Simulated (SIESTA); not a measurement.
SIESTA run on the (111) slab of ZrO2 (cut from a parent of space group no. 225; 6 atoms in the cell): self-consistent single point.

Method: GGA PBE, numerical atomic orbitals TZP, PseudoDojo PBE standard norm-conserving potentials (rewritten from UPF to PSML) in SIESTA 5.4.2.

```
CELL_PARAMETERS angstrom
      3.61717     0.00000     0.00000
      1.80859     3.13256     0.00000
      0.00000     0.00000    18.43010
ATOMIC_POSITIONS crystal
  O  0.33333 0.33333 0.37981
  O  0.00000 0.00000 0.45994
  O  0.66667 0.66667 0.54006
  O  0.33333 0.33333 0.62019
  Zr 0.66667 0.66667 0.41987
  Zr 0.00000 0.00000 0.58012
```

Reference input (self-consistent single point, DFT, GGA PBE, numerical atomic orbitals TZP, PseudoDojo PBE standard norm-conserving potentials (rewritten from UPF to PSML)): XC.functional = GGA; XC.authors = PBE; potentials = PseudoDojo PBE standard; PAO.BasisSize = TZP; PAO.EnergyShift = 0.01 Ry; MeshCutoff = 300 Ry; kgrid.MonkhorstPack = 4 4 1; OccupationFunction = FD; ElectronicTemperature = 0.01 eV; MaxSCFIterations = 150; SCF.Mixer.Method = Pulay; SCF.Mixer.Weight = 0.2. This run's input differs from it in these lines:

```diff
@@ -32,4 +32,4 @@
 %block kgrid.MonkhorstPack
-    4   0   0  0.0
-    0   4   0  0.0
+   17   0   0  0.0
+    0  17   0  0.0
     0   0   1  0.0
```

Output (repeated stretches shortened):

```
        iscf     Eharris(eV)        E_KS(eV)     FreeEng(eV)     dDmax    Ef(eV) dHmax(eV)
   scf:    1    -4527.983691    -4549.221601    -4549.221601  1.826685 -4.874443 10.946810
   scf:    2    -4567.620901    -4560.056849    -4560.056849  0.202920 -5.871156  3.998892
   scf:    3    -4562.411756    -4562.225825    -4562.225825  0.163441 -3.757518  1.063890
   scf:    4    -4562.103356    -4562.248631    -4562.248631  0.040230 -3.844033  0.930248
   scf:    5    -4558.322422    -4561.032032    -4561.032032  0.141881 -4.694568  3.283415
   [... 5 lines left out ...]
   scf:   11    -4562.339996    -4562.339984    -4562.339984  0.000296 -4.077725  0.003529
   scf:   12    -4562.339986    -4562.339985    -4562.339985  0.000105 -4.076577  0.000302
   scf:   13    -4562.339985    -4562.339985    -4562.339985  0.000020 -4.076460  0.000135
   scf:   14    -4562.339985    -4562.339985    -4562.339985  0.000006 -4.076511  0.000018
SCF Convergence by DM+H criterion
max |DM_out - DM_in|         :     0.0000060787
max |H_out - H_in|      (eV) :     0.0000179033
SCF cycle converged after 14 iterations

Using DM_out to compute the final energy and forces

siesta: E_KS(eV) =            -4562.3400

siesta: E_KS - E_eggbox =     -4562.3400

siesta: Atomic forces (eV/Ang):
     1   -0.000058   -0.000032   -0.518013
     2    0.000185    0.000109    0.773608
     3   -0.000215   -0.000126   -0.775246
     4    0.000085    0.000048    0.517152
     5    0.000063    0.000035    1.085561
     6   -0.000060   -0.000034   -1.083155
   Tot    0.000000    0.000001   -0.000094
   Max    1.085561
   Res    0.476499    sqrt( Sum f_i^2 / 3N )
   Max    1.085561    constrained

   [... lines left out ...]
siesta: FreeEng =     -4562.339985
siesta: Cell volume =        208.831487 Ang**3
siesta:         -44.94301410        -39.69057275  kBar
   [... lines left out ...]

Mulliken Atomic Populations:
Atom #   charge [q] valence [e]  Species
     1    -0.494944    6.494944  O
     2    -0.583092    6.583092  O
     3    -0.583074    6.583074  O
     4    -0.494933    6.494933  O
     5     1.078025   10.921975  Zr
     6     1.078017   10.921983  Zr
 Total     0.000000

siesta: Electric dipole (a.u.)  =   -0.000000   -0.000000   -0.000246
siesta: Electric dipole (Debye) =   -0.000000   -0.000000   -0.000626
```

The run converged in 14 iterations. Against the reference run the free energy stays essentially unchanged (within 1 meV/atom), the largest force moves little (1.090 to 1.086 eV/Å) and the gap on the mesh goes from 3.505 to 3.452 eV.

The starting cell has typed, rounded lattice constants, without a prior relaxation at this level. The slab is cut from that crystal, and its faces are unrelaxed. Its lattice was rescaled by up to half a per cent. Spin polarisation is off, though cut faces can carry moments; a gap of a slab can lie between surface states. Values carry the incompleteness of an atom-centred basis. Forces in this geometry exceed 1 eV/Å.

Cost on one core of a shared machine: roughly 40 s.
